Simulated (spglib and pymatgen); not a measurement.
**SmNiSb2 in P4/nmm**

Space group P4/nmm, origin choice 1 (No. 129); a = b = 4.3707 Å, c = 9.6271 Å, α = β = γ = 90.00°

```tsv
atom	site	symmetry	x	y	z
Sm	2c	4mm	0.5000	0.0000	0.2591
Ni	2b	-4m2	0.5000	0.5000	0.5000
Sb	2a	-4m2	0.0000	0.0000	0.0000
Sb	2c	4mm	0.0000	0.5000	0.3674
```

Do the factor-group analysis of the Γ-point phonons.

Point group 4/mmm, 8 atoms in the primitive cell, 24 modes. Γ = 2A1g + 2B1g + 4Eg + 4A2u + 4Eu. Acoustic: A2u + Eu. IR active: 3A2u + 3Eu. Raman active: 2A1g + 2B1g + 4Eg. Silent: none. (Labels as in phonopy's character tables, standard setting.)

Structure: Materials Project mp-1079250, relaxed with DFT. By spglib and pymatgen, symprec 0.01 Å.
